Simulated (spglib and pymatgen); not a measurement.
Space group P-3m1 (No. 164); a = 3.8311 Å, b = 3.8311 Å, c = 7.0864 Å, α = 90.00°, β = 90.00°, γ = 120.00°

```csv
atom,site,symmetry,x,y,z
Tm,2d,3m.,0.3333,0.6667,0.3069
Te,1a,-3m.,0.0000,0.0000,0.0000
O,2d,3m.,0.6667,0.3333,0.3813
```

Q: How many optical modes are there at Γ, of which symmetry, and which show in IR and Raman spectra?

A: Point group -3m, 5 atoms in the primitive cell, 15 modes. Γ = 2A1g + 2Eg + 3A2u + 3Eu. Acoustic: A2u + Eu. IR active: 2A2u + 2Eu. Raman active: 2A1g + 2Eg. Silent: none. (Labels as in phonopy's character tables, standard setting.)

Structure: Materials Project mp-754827, relaxed with DFT. Worked out with spglib and pymatgen to 0.01 Å.
